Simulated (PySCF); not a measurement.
A run for PySCF: D3(BJ) and D4 dispersion corrections on C2H8BN (SMILES BN(C)C), a point of a torsion scan.

```python
from pyscf import gto
from pyscf.dispersion import dftd3, dftd4

mol = gto.M(
    atom='''
    B    -0.80632614    1.25431245    0.50992190
    N    -0.11108573    0.15049530    0.06584069
    C     1.33754825    0.05320101    0.15186749
    C    -0.72889527   -1.01483768   -0.52423996
    H    -1.97397834    1.27576599    0.41464085
    H    -0.21096934    2.15044072    0.97456811
    H     1.68193953   -0.89786109   -0.25320488
    H     1.66779794    0.12524902    1.18985270
    H     1.81201086    0.85925979   -0.41100627
    H    -1.80643076   -0.87847270   -0.56087451
    H    -0.36145253   -1.17572103   -1.54327856
    H    -0.50925231   -1.91158052    0.06475274
    ''',
    basis='def2-svp',
    charge=0, spin=0, verbose=0, max_memory=1800)
d3, d4 = {}, {}
for xc in ['hf', 'pbe', 'blyp', 'revpbe', 'tpss', 'r2scan', 'b3lyp', 'pbe0', 'bhlyp', 'camb3lyp', 'b2plyp']:
    d3[xc] = float(dftd3.DFTD3Dispersion(mol, xc=xc, version='d3bj', atm=False).get_dispersion()['energy'])
    print(f'D3(BJ) {xc:10s} {d3[xc]:14.8f} Eh')
for xc in ['hf', 'pbe', 'blyp', 'revpbe', 'tpss', 'r2scan', 'b3lyp', 'pbe0', 'bhlyp', 'camb3lyp', 'b2plyp']:
    d4[xc] = float(dftd4.DFTD4Dispersion(mol, xc={'camb3lyp': 'cam-b3lyp'}.get(xc, xc), atm=True).get_dispersion()['energy'])
    print(f'D4     {xc:10s} {d4[xc]:14.8f} Eh')
```

The log:

```
D3(BJ) hf            -0.06059186 Eh
D3(BJ) pbe           -0.00763815 Eh
D3(BJ) blyp          -0.01570007 Eh
D3(BJ) revpbe        -0.01997475 Eh
D3(BJ) tpss          -0.00940334 Eh
D3(BJ) r2scan        -0.00210119 Eh
D3(BJ) b3lyp         -0.01272938 Eh
D3(BJ) pbe0          -0.00640120 Eh
D3(BJ) bhlyp         -0.00958771 Eh
D3(BJ) camb3lyp      -0.00547808 Eh
D3(BJ) b2plyp        -0.00566531 Eh
D4     hf            -0.02753321 Eh
D4     pbe           -0.00700317 Eh
D4     blyp          -0.01588759 Eh
D4     revpbe        -0.02527342 Eh
D4     tpss          -0.00949412 Eh
D4     r2scan        -0.00175863 Eh
D4     b3lyp         -0.01115687 Eh
D4     pbe0          -0.00581706 Eh
D4     bhlyp         -0.00753991 Eh
D4     camb3lyp      -0.00575613 Eh
D4     b2plyp        -0.00487463 Eh
```

The run finished.

Cost: around 0.020 core-seconds (rough).
